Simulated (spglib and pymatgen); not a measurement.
# La$_{3}$(VN$_{3}$)$_{2}$ in I4/mmm

Space group I4/mmm (No. 139); a = b = 3.9037 Å, c = 19.9893 Å, α = β = γ = 90.00°

| atom | site | symmetry | x | y | z |
|---|---|---|---|---|---|
| La | 2a | 4/mmm | 0.0000 | 0.0000 | 0.0000 |
| La | 4e | 4mm | 0.0000 | 0.0000 | 0.1772 |
| V | 4e | 4mm | 0.0000 | 0.0000 | 0.3965 |
| N | 8g | 2mm. | 0.0000 | 0.5000 | 0.0869 |
| N | 4e | 4mm | 0.0000 | 0.0000 | 0.3066 |

Generate every atomic position in the conventional cell.

22 atoms, in fractional coordinates:

| atom | x | y | z |
|---|---|---|---|
| La | 0.0000 | 0.0000 | 0.0000 |
| La | 0.5000 | 0.5000 | 0.5000 |
| La | 0.0000 | 0.0000 | 0.1772 |
| La | 0.0000 | 0.0000 | 0.8228 |
| La | 0.5000 | 0.5000 | 0.3228 |
| La | 0.5000 | 0.5000 | 0.6772 |
| V | 0.0000 | 0.0000 | 0.3965 |
| V | 0.0000 | 0.0000 | 0.6035 |
| V | 0.5000 | 0.5000 | 0.1035 |
| V | 0.5000 | 0.5000 | 0.8965 |
| N | 0.0000 | 0.5000 | 0.0869 |
| N | 0.0000 | 0.5000 | 0.4131 |
| N | 0.0000 | 0.5000 | 0.5869 |
| N | 0.0000 | 0.5000 | 0.9131 |
| N | 0.5000 | 0.0000 | 0.0869 |
| N | 0.5000 | 0.0000 | 0.4131 |
| N | 0.5000 | 0.0000 | 0.5869 |
| N | 0.5000 | 0.0000 | 0.9131 |
| N | 0.0000 | 0.0000 | 0.3066 |
| N | 0.0000 | 0.0000 | 0.6934 |
| N | 0.5000 | 0.5000 | 0.1934 |
| N | 0.5000 | 0.5000 | 0.8066 |

Structure: Materials Project mp-31054, relaxed with DFT. Analysis: spglib and pymatgen, 0.01 Å.
